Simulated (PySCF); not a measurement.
Gas-phase reaction: In(CH3)3.NH3 + 3 N → InH + 3 CH2NH + NH2

Energies from PySCF, thermal terms from the rigid-rotor harmonic-oscillator model, ideal gas at 1 bar. † marks an energy on the PBE0/def2-TZVP geometry and frequencies; other levels use their own. CCSD(T) freezes the core. Open shells (unrestricted): N (multiplicity 4), NH2 (multiplicity 2); the rest are closed-shell singlets. B3LYP is the form with VWN-RPA correlation. In: scalar-relativistic def2 core potential, no spin-orbit coupling. Adducts (In(CH3)3.NH3) have no counterpoise correction, and HF, PBE, BLYP, B3LYP and PBE0 lack dispersion. In(CH3)3.NH3, InH, CH2NH: computed as isolated molecules; such fragments, hydroxides, amides, oligomers or adducts are transient or little studied in the gas. CCSD(T) isn't extrapolated to the basis-set limit.

| level | ΔH°(298 K), kJ |
|---|---|
| B3LYP/def2-TZVP† | ? |
| CCSD(T)/def2-SVP† | ? |
| PBE/def2-TZVP† | -883 |
| PBE0/def2-TZVP | ? |
| r2SCAN/def2-TZVP† | -706 |
| ωB97M-V/def2-TZVP† | -743 |
| ωB97X-V/def2-TZVP† | -737 |

**Question.** What belongs in the gaps?

**Answer.** 
- B3LYP/def2-TZVP†, ΔH°(298 K), kJ: -831
- CCSD(T)/def2-SVP†, ΔH°(298 K), kJ: -609
- PBE0/def2-TZVP, ΔH°(298 K), kJ: -752
